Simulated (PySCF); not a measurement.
Gas-phase reaction: 2 SiHF₂ + 3 H₂ ⇌ 2 SiH₄ + 2 F₂

Method: PySCF energies (xtb for GFN2) plus ideal-gas RRHO corrections (1 bar). † marks an energy on the PBE0/def2-TZVP geometry and frequencies; other levels use their own. CCSD(T) freezes the core. Open shells (unrestricted): SiHF₂ (multiplicity 2); the rest are closed-shell singlets. GFN2 has no spin-polarisation term. B3LYP is the form with VWN-RPA correlation. SiHF₂: computed as isolated molecules; such fragments, hydroxides, amides, oligomers or adducts are transient or little studied in the gas. CCSD(T) isn't extrapolated to the basis-set limit; its ΔH°(298 K) is 1090.3 kJ in def2-SVP and 1207.3 kJ in def2-TZVPP. The harmonic model lacks anharmonicity and excited electronic states, which grow with temperature; levels with a mode under 35 cm⁻¹ are left out.

ΔH° and ΔS° at 298 K: B3LYP/def2-TZVP† 1211 kJ, -122 J/K; CCSD(T)/def2-TZVPP† 1207 kJ, -122 J/K; GFN2-xTB 818 kJ, -127 J/K; M06-2X/def2-TZVP† 1292 kJ, -122 J/K; PBE/def2-SVP 1062 kJ, -124 J/K; r2SCAN/def2-TZVP† 1238 kJ, -122 J/K.

**Question.** With the heat capacities included, give log10 K (1 bar) at 500, 1000, 1200, 1800, 2500 K from B3LYP/def2-TZVP†, CCSD(T)/def2-TZVPP†, GFN2-xTB, M06-2X/def2-TZVP†, PBE/def2-SVP, r2SCAN/def2-TZVP†.

**Answer.** 
| T (K) | B3LYP/def2-TZVP† | CCSD(T)/def2-TZVPP† | GFN2-xTB | M06-2X/def2-TZVP† | PBE/def2-SVP | r2SCAN/def2-TZVP† |
|---|---|---|---|---|---|---|
| 500 | -133.1 | -132.7 | -92.3 | -141.6 | -117.6 | -136.0 |
| 1000 | -70.4 | -70.2 | -50.0 | -74.7 | -62.7 | -71.8 |
| 1200 | -60.0 | -59.8 | -43.0 | -63.5 | -53.6 | -61.2 |
| 1800 | -42.6 | -42.5 | -31.2 | -44.9 | -38.3 | -43.4 |
| 2500 | -32.8 | -32.7 | -24.6 | -34.5 | -29.7 | -33.3 |
